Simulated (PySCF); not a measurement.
Input file for PySCF: R-B3LYP/3-21G on ClHSeTe (SMILES Cl[Te][SeH]), a point of a torsion scan.

```python
from pyscf import gto, scf, dft, mp
from pyscf.data.elements import chemcore

mol = gto.M(
    atom='''
    Cl    2.05900425   -0.78275494    0.28546777
    Te    0.89328585    1.18634202   -0.22281356
    Se   -1.40645446    0.43276485    0.32748385
    H    -1.20988087    0.12238147    1.72817182
    ''',
    basis='3-21g',
    charge=0, spin=0, verbose=3, max_memory=1800)
mf = dft.RKS(mol, xc='b3lyp')
mf.conv_tol = 1e-8
mf.max_cycle = 100
mf.kernel()
if not mf.converged:
    mf = mf.newton().run(mf.mo_coeff, mf.mo_occ)
```

The log:

```
converged SCF energy = -9434.16769288694
```

The calculation finished and met its thresholds.

Cost: about 5 core-seconds (a rough figure).
